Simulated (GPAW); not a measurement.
# Short convergence ladders for Os (P-3m1, 2 atoms in the cell)

```yaml
crystal:
  lattice:
    - [1.35817, -2.35243, 0.00000]
    - [1.35817, 2.35243, 0.00000]
    - [0.00000, 0.00000, 4.29840]
  atoms:
    - { symbol: Os, position: [0.33333, 0.66667, 0.26163] }
    - { symbol: Os, position: [0.66667, 0.33333, 0.75000] }
```

Base method: PBE, GPAW PAW datasets PBE (gpaw-data 1.0.1) (plane waves; GPAW).

Base settings: mode = pw; ecut = 600 eV; xc = PBE; kpts = 6 6 4; mesh shift (steps) = 0 0 0; occupations.name = fermi-dirac; occupations.width = 0.1 eV; nbands = -6; convergence.density = 1e-05 e/electron; convergence.energy = 1e-05 eV/electron.

The count of work is k-points × plane waves × bands × iterations; it is no time. Core times come from one kind of shared machine, to one figure; runs under 30 s give none.

**The k-point mesh at a smearing width of 0.05 eV**

In this ladder: occupations.width = 0.05 eV.

The second cell is the first with its lattice scaled by 0.98.

| kpts | free energy less the last step's (meV/atom) | energy of the compressed cell less the first (meV/atom) | pressure (GPa) | largest difference of a force vector from the last step's (eV/Å) | count of work / last | core time / last (rough) |
|---|---|---|---|---|---|---|
| 5 5 3 | 59.62 | 159.10 | 16.03 | 0.013 | 0.021 | – |
| 7 7 4 | 35.36 | 158.38 | 15.83 | 0.203 | 0.028 | – |
| 10 10 6 | 10.17 | 154.32 | 15.12 | 0.076 | 0.062 | 0.07 |
| 15 15 9 | -1.17 | 153.37 | 14.97 | 0.044 | 0.19 | 0.2 |
| 18 18 10 | 1.98 | 153.75 | 15.04 | 0.024 | 0.27 | 0.3 |
| 27 27 15 | 0.00 | 153.44 | 14.98 | 0.000 | 1.0 | 1 |

Coarsest kpts that holds the free energy within 5 meV/atom of the last step, with all finer ones: 15 15 9, at 0.19 of the last step's count of work and about 0.2 of the last step's time; the step before is off by 10 meV/atom.

Coarsest kpts that holds the energy of the compressed cell less the first within 2 meV/atom of the last step, with all finer ones: 10 10 6, at 0.062 of the last step's count of work and about 0.07 of the last step's time; the step before is off by 4.9 meV/atom.

Coarsest kpts that holds the pressure within 0.2 GPa of the last step, with all finer ones: 10 10 6, at 0.062 of the last step's count of work and about 0.07 of the last step's time; the step before is off by 0.85 GPa.

**The width of Methfessel-Paxton smearing**

In this ladder: kpts = 10 10 7; occupations.name = methfessel-paxton; occupations.order = 1.

Narrow widths need finer meshes than wide ones, so the last steps can hold mesh noise.

| occupations.width | free energy less the last step's (meV/atom) |
|---|---|
| 1 eV | 4.44 |
| 0.5 eV | 0.79 |
| 0.3 eV | 0.99 |
| 0.1 eV | 0.00 |

Widest occupations.width that holds the free energy within 2 meV/atom of the last step, with all finer ones: 0.5 eV; the step before is off by 4.4 meV/atom.

On the base run: the starting cell has typed, rounded lattice constants, without a prior relaxation at this level. Its lattice was rescaled by up to half a per cent. One atom was moved a little off its site on purpose. Spin polarisation is off. In the base run, with a pressure of about 16 GPa the cell is away from its equilibrium volume at this level. Without a gap this mesh is coarse (it stands for a supercell whose shortest vector is 16 Å).
